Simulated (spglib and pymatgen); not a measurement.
Film: Cs2TlFeF6, Fm-3m (No. 225), a = b = c = 9.3851 Å, α = β = γ = 90.00°.

Substrate: AlN, P6₃mc (No. 186), a = b = 3.1286 Å, c = 5.0170 Å, α = β = 90.00°, γ = 120.00°; face (110).

Question: Find a small coincidence cell for low-index faces of Cs2TlFeF6 on AlN (110), and its misfit.

Answer: One answer among several that fit: lattice matching after Zur and McGill, cells up to 250 Å², about 3 % in length and 1 % in angle, strain as put on the film; geometry alone, chemistry at the interface ignored.

```json
[
 {"film face": "(001)", "film meshes": "none", "substrate meshes": "–", "area (Å²)": "–", "side 1 (Å)": "–", "side 2 (Å)": "–", "angle (°)": "–", "strain 1 (%)": "–", "strain 2 (%)": "–"},
 {"film face": "(110)", "film meshes": "4", "substrate meshes": "9", "area (Å²)": "244.7", "side 1 (Å)": "16.00", "side 2 (Å)": "16.26", "angle (°)": "70.2", "strain 1 (%)": "-1.6", "strain 2 (%)": "+0.0"},
 {"film face": "(111)", "film meshes": "none", "substrate meshes": "–", "area (Å²)": "–", "side 1 (Å)": "–", "side 2 (Å)": "–", "angle (°)": "–", "strain 1 (%)": "–", "strain 2 (%)": "–"},
 {"film face": "(211)", "film meshes": "none", "substrate meshes": "–", "area (Å²)": "–", "side 1 (Å)": "–", "side 2 (Å)": "–", "angle (°)": "–", "strain 1 (%)": "–", "strain 2 (%)": "–"}
]
```

AlN: The structure is the DFT-relaxed one (GGA, GGA+U or r2SCAN) of Materials Project entry mp-661.

Coordinates from mp-504603 of the Materials Project (computed, not measured). (spglib and pymatgen; tolerance 0.01 Å.)
